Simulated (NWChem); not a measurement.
|  | SMILES | formula | geometry optimised at |
|---|---|---|---|
| A | F[C@@H]1C[C@@]1(F)Cl | C3H3ClF2 | PBE0/def2-SVP |
| B | F[Si]1(F)N=C[SiH2]1 | CH3F2NSi2 | B3LYP/6-31G* (spherical d) |
| C | [MoH6] | MoH6 | PBE0/def2-SVP |
| D | CB1C=NC1 | C3H6BN | PBE0/def2-SVP |

**Question.** Rank by dipole moment, lowest first, as NWChem gives it at r2SCAN0/def2-SVP; def2 core potentials past Kr. Flexible species stand in one conformer each, which need not be the lowest.

**Answer.** C (0.00 D), D (1.44 D), A (2.21 D), B (3.32 D)
